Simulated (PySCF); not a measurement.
Gas-phase reaction: C4H10 (n-butane) + Cl2 ⇌ 2 C2H4 + 2 HCl

Method: PySCF energies plus ideal-gas RRHO corrections (1 bar). Table values come from the NASA 1993 polynomials. † marks an energy on the PBE0/def2-TZVP geometry and frequencies. CCSD(T) freezes the core. All species are closed-shell singlets. B3LYP is the form with VWN-RPA correlation. CCSD(T) isn't extrapolated to the basis-set limit.

CCSD(T)/def2-SVP† gives ΔH°(298 K) = 36.7 kJ.

Problem. What does B3LYP/def2-TZVP† give, and where does the table lie?

Solution. B3LYP/def2-TZVP†: 29.5 kJ. Table: 46.2 kJ.
